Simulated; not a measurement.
Bond stretch in AsH, triplet.

Methods: CASSCF(6,5)/cc-pVTZ.

The active space was taken from AVAS on the full valence shells. The lowest solution found at each distance is kept, so the active orbitals can change their character along the curve. Natural occupation numbers of the active orbitals:

```json
[
 {"R / Å": "1.15", "occupations": "1.99 1.99 1.00 1.00 0.02"},
 {"R / Å": "1.22", "occupations": "1.99 1.99 1.00 1.00 0.02"},
 {"R / Å": "1.30", "occupations": "1.99 1.98 1.00 1.00 0.02"},
 {"R / Å": "1.37", "occupations": "1.99 1.98 1.00 1.00 0.03"},
 {"R / Å": "1.46", "occupations": "1.99 1.97 1.00 1.00 0.03"},
 {"R / Å": "1.48", "occupations": "1.99 1.97 1.00 1.00 0.03"},
 {"R / Å": "1.53", "occupations": "1.99 1.97 1.00 1.00 0.04"},
 {"R / Å": "1.60", "occupations": "2.00 1.96 1.00 1.00 0.04"},
 {"R / Å": "1.61", "occupations": "2.00 1.96 1.00 1.00 0.04"},
 {"R / Å": "1.69", "occupations": "2.00 1.95 1.00 1.00 0.05"},
 {"R / Å": "1.78", "occupations": "2.00 1.94 1.00 1.00 0.07"},
 {"R / Å": "1.90", "occupations": "2.00 1.91 1.00 1.00 0.09"},
 {"R / Å": "2.08", "occupations": "2.00 1.87 1.00 1.00 0.14"},
 {"R / Å": "2.32", "occupations": "2.00 1.77 1.00 1.00 0.24"},
 {"R / Å": "2.52", "occupations": "2.00 1.65 1.00 1.00 0.35"},
 {"R / Å": "2.74", "occupations": "2.00 1.51 1.00 1.00 0.49"},
 {"R / Å": "3.02", "occupations": "2.00 1.35 1.00 1.00 0.65"},
 {"R / Å": "3.42", "occupations": "2.00 1.20 1.00 1.00 0.80"},
 {"R / Å": "3.79", "occupations": "2.00 1.12 1.00 1.00 0.88"},
 {"R / Å": "4.14", "occupations": "2.00 1.07 1.00 1.00 0.93"},
 {"R / Å": "4.58", "occupations": "2.00 1.04 1.00 1.00 0.96"},
 {"R / Å": "5.30", "occupations": "2.00 1.01 1.00 1.00 0.99"},
 {"R / Å": "6.25", "occupations": "2.00 1.00 1.00 1.00 1.00"}
]
```
